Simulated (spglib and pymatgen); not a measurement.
## P₃N₅ in Imm2

Space group Imm2 (No. 44); a = 2.629 Å, b = 13.058 Å, c = 4.490 Å, α = 90.00°, β = 90.00°, γ = 90.00°

| atom | site | symmetry | x | y | z |
|---|---|---|---|---|---|
| P | 4d | m.. | 0.5000 | 0.1828 | 0.0413 |
| P | 2a | mm2 | 0.0000 | 0.0000 | 0.7021 |
| N | 4d | m.. | 0.0000 | 0.2264 | 0.2645 |
| N | 4d | m.. | 0.0000 | 0.1038 | 0.9224 |
| N | 2b | mm2 | 0.0000 | 0.5000 | 0.0061 |

Generate every atomic position in the conventional cell.

16 atoms, in fractional coordinates:

```tsv
atom	x	y	z
P	0.0000	0.3172	0.5413
P	0.0000	0.6828	0.5413
P	0.5000	0.1828	0.0413
P	0.5000	0.8172	0.0413
P	0.0000	0.0000	0.7021
P	0.5000	0.5000	0.2021
N	0.0000	0.2264	0.2645
N	0.0000	0.7736	0.2645
N	0.5000	0.2736	0.7645
N	0.5000	0.7264	0.7645
N	0.0000	0.1038	0.9224
N	0.0000	0.8962	0.9224
N	0.5000	0.3962	0.4224
N	0.5000	0.6038	0.4224
N	0.0000	0.5000	0.0061
N	0.5000	0.0000	0.5061
```

The structure is the DFT-relaxed one (GGA, GGA+U or r2SCAN) of Materials Project entry mp-1954. Analysis: spglib and pymatgen, 0.01 Å.
